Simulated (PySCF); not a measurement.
Gas-phase reaction: Ti(OH)₄ + 2 HF + 4 FO → TiO₂ + 6 HOF

Energies from PySCF, thermal terms from the rigid-rotor harmonic-oscillator model, ideal gas at 1 bar. † marks an energy on the PBE0/def2-TZVP geometry and frequencies. MP2 and CCSD(T) freeze the core. Open shells (unrestricted): FO (multiplicity 2, electronic degeneracy 4); the rest are closed-shell singlets. Spin-orbit splitting is ignored; it lowers the true energy and changes the entropy of FO. B3LYP is the form with VWN-RPA correlation. Ti(OH)₄: computed as isolated molecules; such fragments, hydroxides, amides, oligomers or adducts are transient or little studied in the gas. MP2 isn't extrapolated to the basis-set limit; its ΔH°(298 K) is 453.1 kJ in def2-SVP and 429.6 kJ in def2-TZVPP. CCSD(T) isn't extrapolated to the basis-set limit. The harmonic model lacks anharmonicity and excited electronic states, which grow with temperature; levels with a mode under 35 cm⁻¹ are left out. Warning, large T1 diagnostic: Ti(OH)₄, TiO₂ (CCSD(T)/def2-SVP†).

```
level               ΔE electronic, kJ  ΔH°(298 K), kJ  ΔS°(298 K), J/K  ΔG°(800 K), kJ
------------------  -----------------  --------------  ---------------  --------------
B3LYP/def2-TZVP†                  580             599               33             589
BLYP/def2-TZVP†                   519             537               33             527
CCSD(T)/def2-SVP†                 552             571               33             561
HF/def2-TZVP†                    1079            1097               33            1088
MP2/def2-SVP†                     435             453               33             443
MP2/def2-TZVPP†                   411             430               33             420
ωB97M-V/def2-TZVP†                571             589               33             580
ωB97X-V/def2-TZVP†                589             608               33             598
```
ΔH° is lowest at MP2/def2-TZVPP† and highest at HF/def2-TZVP†. No reference value is set beside these.
